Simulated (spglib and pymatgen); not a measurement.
An unreduced description of a crystal follows.

```xyz
22
Lattice="4.1903 -4.5278 5.6878 3.3859 5.0870 1.5551 -5.7053 2.0208 5.8118" Properties=species:S:1:pos:R:3 pbc="T T T"
Cs    -1.5305    -0.7680     6.0279
Cs     1.2435    -3.2724     8.1802
Cs    -5.3007     1.7270     6.0752
Cs     1.1299     2.0126     3.9232
Cs     0.3725     0.7591     9.6730
Cs     1.8207    -2.3172     3.7989
F      5.0426     0.1052     7.0842
F     -3.2880     4.0588     6.8487
F      1.4076    -0.6078     6.4499
F      3.6016    -2.0597     6.4224
F     -1.1702     3.8275     8.4348
F     -2.2752     2.2185     5.2233
F      2.8485     1.5572     7.1117
F     -1.3205    -1.7844     8.8954
F     -0.1574     1.9871     6.8095
F      2.9855    -0.6478     8.5861
F     -2.6111     1.6626     7.7730
F      3.4647     0.1453     4.9481
F     -0.8343     4.3834     5.8851
F     -0.5630    -0.5309     3.1456
Ti    -1.7227     3.0230     6.8291
Ti     3.2251    -0.2513     6.7671
```

Question: Determine the space group and list the independent atoms.

Answer: Tetragonal, point group 4/mmm, Pearson symbol tP22; the primitive cell holds 22 atoms. Sites, in one of the equivalent choices of origin:

Space group P4/mbm (No. 127); a = 8.3911 Å, b = 8.3911 Å, c = 6.3056 Å, α = 90.00°, β = 90.00°, γ = 90.00°

```json
[
 {"atom": "Cs", "site": "4h", "symmetry": "m.2m", "x": "0.3095", "y": "0.1905", "z": "0.5000"},
 {"atom": "Cs", "site": "2a", "symmetry": "4/m..", "x": "0.0000", "y": "0.0000", "z": "0.0000"},
 {"atom": "Ti", "site": "2d", "symmetry": "m.mm", "x": "0.0000", "y": "0.5000", "z": "0.0000"},
 {"atom": "F", "site": "8k", "symmetry": "..m", "x": "0.1109", "y": "0.3891", "z": "0.2128"},
 {"atom": "F", "site": "2b", "symmetry": "4/m..", "x": "0.5000", "y": "0.5000", "z": "0.5000"},
 {"atom": "F", "site": "4g", "symmetry": "m.2m", "x": "0.3418", "y": "0.1582", "z": "0.0000"}
]
```

Coordinates from mp-12244 of the Materials Project (computed, not measured). (spglib and pymatgen; tolerance 0.01 Å.)
